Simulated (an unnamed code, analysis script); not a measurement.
# Fixed-spin-moment curve of MnPd, part 2 of 2

Aim: the energy of MnPd as its total moment is fixed at a series of values, and its answer to a field.

unnamed code; PBE, PAW set soft_1.

So far. Step 8 (Total moment fixed at 2.778 μB): The energy is -750 meV from the state without spin, and the largest site carries 2.73 μB.

## Step 9: Total moment fixed at 5 μB

Level of this step: unnamed-code DFT, collinear, total moment fixed by two Fermi levels; PBE, PAW set soft_1; PAW set soft_1 (unnamed code).

File input.yaml:

```yaml
crystal:
  lattice:
    - [2.877, 0.0, 0.0]
    - [0.0, 2.877, 0.0]
    - [0.0, 0.0, 3.585]
  atoms:
    - { symbol: Mn, position: [0.0, 0.0, 0.0], spin: 5.0 }
    - { symbol: Pd, position: [0.5, 0.5, 0.5] }
magnetization:
  spin_polarized: true
  initial_magnetization: 5.0
  spin_locking: { lock_magnetization: hard }
kpoints:
  mp_grid: { grid: [13, 13, 11] }
hamiltonian:
  xc: pbe
  pseudopotentials: { kind: paw, paw: { folder: soft_1 } }
scf:
  occupations: { method: fermi_dirac, width: 0.05 }
  max_iter: 120
  convergence: { dr2_threshold: 1.0e-08 }
  lower_state_search: "off"
basis:
  ecutwfc: 420.0
```

Run with:

```
dft run input.yaml --threads 1 --pin off --max-ram 2560MiB --backend cpu --events-out ev --progress --plain --runs-dir out
```

Numbers of over 12 decimals in the logs are rounded to 6 here.

Output:

```text
[...]
Crystal: 2 atoms, lattice volume = 29.674 Å³
Basis set: ecut = 420 eV, 575 PW (Γ)
Bands: 23, of which v1, the nominal top of the filled ones, is band 17 counted from 1 (16 counted from 0)
Symmetry: 16 space group operations
[...]
k-points: 168 of 1859
[...]
Starting moments: Σ|m| = 5 μB on 1 of 2 sites
[...]
Magnetization: 5.0000 μB (19.0000 up, 14.0000 down)
Absolute magnetization: 5.0022 μB (∫|ρ↑−ρ↓|, with the PAW one-centre terms)
[...]
Per-site moments (μB) at R_I (Å): [(4.161978, 1.118447), (0.540876, 1.118447)]
Free energy (F): -10871.804369 eV
[...]
Internal energy: -10871.796022 eV  (E = F + TS)
E sigma→0 (E₀):  -10871.800196 eV
Entropy (-TS):   -0.008347 eV (-4.173 meV/atom)
Fermi energy:    17.623687 (↑ 18.369582, ↓ 16.877792) eV
[...]
[key lines of the parts left out:]
SCF converged after 12 iterations
```

Run time: 27 s. Hardware: 1 thread of Intel Xeon at 2.50GHz (Skylake/Cascade Lake), shared host; peak memory 0.42 GiB.

The energy is -1048 meV from the state without spin, and the largest site carries 4.16 μB.

The other 5 runs of this kind were made alike; their results stand in the table below.

## Step 10: No field, tight threshold

A field gives a second route to the same curve. A thousand tesla shift each spin by 58 meV, and the threshold is tightened so that small induced moments are resolved.

input.yaml, the sections that differ from step 9:

```yaml
crystal:
  lattice:
    - [2.877, 0.0, 0.0]
    - [0.0, 2.877, 0.0]
    - [0.0, 0.0, 3.585]
  atoms:
    - { symbol: Mn, position: [0.0, 0.0, 0.0], spin: 3.89 }
    - { symbol: Pd, position: [0.5, 0.5, 0.5] }
magnetization:
  spin_polarized: true
scf:
  occupations: { method: fermi_dirac, width: 0.05 }
  max_iter: 120
  convergence: { dr2_threshold: 1.0e-10 }
  lower_state_search: "off"
# kpoints, hamiltonian, basis: as in step 9
```

Output:

```text
[...]
Crystal: 2 atoms, lattice volume = 29.674 Å³
Basis set: ecut = 420 eV, 575 PW (Γ)
Bands: 23, of which v1, the nominal top of the filled ones, is band 17 counted from 1 (16 counted from 0)
Symmetry: 16 space group operations
[...]
k-points: 168 of 1859
[...]
Starting moments: Σ|m| = 3.89 μB on 1 of 2 sites
[...]
SCF converged after 14 iterations
Magnetization: 4.3436 μB (18.6718 up, 14.3282 down)
Absolute magnetization: 4.4464 μB (∫|ρ↑−ρ↓|, with the PAW one-centre terms)
[...]
Per-site moments (μB) at R_I (Å): [(3.887724, 1.118447), (0.354488, 1.118447)]
Free energy (F): -10872.052767 eV
[...]
Internal energy: -10872.045755 eV  (E = F + TS)
E sigma→0 (E₀):  -10872.049261 eV
Entropy (-TS):   -0.007012 eV (-3.506 meV/atom)
Fermi energy:    17.316390 eV
[...]
```

Elapsed: 31 s, on 1 thread; peak memory 0.42 GiB.

The net moment is 4.34 μB a cell.

## Step 11: Field of 1500 T

Edit input.yaml of step 10 so:

```diff
@@ -10,2 +10,3 @@
   spin_polarized: true
+  magnetic_field: 1500.0
 kpoints:
```

Output:

```text
[...]
Crystal: 2 atoms, lattice volume = 29.674 Å³
Basis set: ecut = 420 eV, 575 PW (Γ)
Bands: 23, of which v1, the nominal top of the filled ones, is band 17 counted from 1 (16 counted from 0)
Symmetry: 16 space group operations
[...]
k-points: 168 of 1859
[...]
Starting moments: Σ|m| = 3.89 μB on 1 of 2 sites
[...]
SCF converged after 14 iterations
Magnetization: 4.4227 μB (18.7113 up, 14.2887 down)
Absolute magnetization: 4.5054 μB (∫|ρ↑−ρ↓|, with the PAW one-centre terms)
[...]
Per-site moments (μB) at R_I (Å): [(3.926362, 1.118447), (0.374492, 1.118447)]
Free energy (F): -10872.433314 eV
[...]
Internal energy: -10872.426075 eV  (E = F + TS)
E sigma→0 (E₀):  -10872.429694 eV
Entropy (-TS):   -0.007239 eV (-3.620 meV/atom)
Fermi energy:    17.342850 eV
[...]
```

It took 33 s on 1 thread; peak memory 0.43 GiB.

The net moment is 4.42 μB a cell.

2 more runs differ from these in the same keys alone and are tabled below.

## Step 12: Side runs that gave no result

| changed | outcome |
| --- | --- |
| basis.ecutwfc | refused or stopped by the program |

## Step 13: E(M) and M(B)

Energy less the state without spin against total moment:

| total moment (μB/cell) | energy less the state without spin (meV/cell) |
| --- | --- |
| 0.00 | 0 |
| 0.56 | -115 |
| 1.11 | -250 |
| 1.67 | -401 |
| 2.22 | -562 |
| 2.78 | -750 |
| 3.33 | -981 |
| 3.89 | -1203 |
| 4.44 | -1291 |
| 5.00 | -1048 |

The field that holds a moment is half the difference of the two Fermi levels over μB.

The field that holds the moment by total moment:

| total moment (μB/cell) | field that holds the moment (T) |
| --- | --- |
| 0.56 | -3662 |
| 1.11 | -4538 |
| 1.67 | -4809 |
| 2.22 | -5327 |
| 2.78 | -6548 |
| 3.33 | -7421 |
| 3.89 | -6011 |
| 4.44 | 1882 |
| 5.00 | 12886 |

Site moments:

| total (μB) | Mn no. 1 (μB) | Pd no. 2 (μB) |
| --- | --- | --- |
| 0.556 | 0.6756 | -0.0965 |
| 1.111 | 1.218 | -0.0763 |
| 1.667 | 1.721 | -0.0226 |
| 2.222 | 2.22 | 0.0276 |
| 2.778 | 2.734 | 0.0593 |
| 3.333 | 3.218 | 0.1113 |
| 3.889 | 3.616 | 0.2393 |
| 4.444 | 3.936 | 0.3801 |
| 5 | 4.162 | 0.5409 |

Total moment against field:

| field (T) | total moment (μB/cell) |
| --- | --- |
| 0 | 4.34 |
| 300 | 4.36 |
| 600 | 4.37 |
| 1500 | 4.42 |

The curve is far from quadratic already at the first moment, so no Stoner or Landau analysis is made.

## Step 14: Summary of results

```yaml
state_of_the_free_run: ferromagnetic
net_moment_of_the_free_run: 4.34 μB
energy_of_the_free_run_from_the_state_without_spin: -1297 meV a cell
lowest_of_the_fixed_moments_tried: M = 4.444 μB, -1291 meV
dm_db_between_0_and_300_t: 0.0523 μB a cell per 1000 T
```

In words: At this level the system is magnetic: the free run keeps 3.89 μB on the largest site. No other order was typed. The free run, at 4.34 μB, lies 1297 meV under the state without spin and so below every fixed moment tried: the minimum falls between two of them. Among the fixed moments, E(M) falls 1291 meV below the state without spin and is lowest near 4.444 μB on this grid. The field acts on spins alone. The 13 fixed-moment and field runs took 6 min of wall time, added up. Energies are free energies at a smearing of 0.05 eV, and with partly filled levels differences shift, at times strongly, as the smearing goes to zero. In doubt: the program's search for lower states was switched off, so a lower magnetic state than those reached may exist.

[Logs and program files are shortened in this print: banners, set-up blocks, solver, clock and traceback lines can be left out without a mark of their own.]

[Logs are printed without paths, hosts, clocks, repeated set-up lines and the standing remarks that a program may print on its own settings, such as how far it seeks lower states.]

[Hosts, paths, dates, database ids (printed as entryN), source tags and the programs' standing remarks are cut or masked in the printed files.]
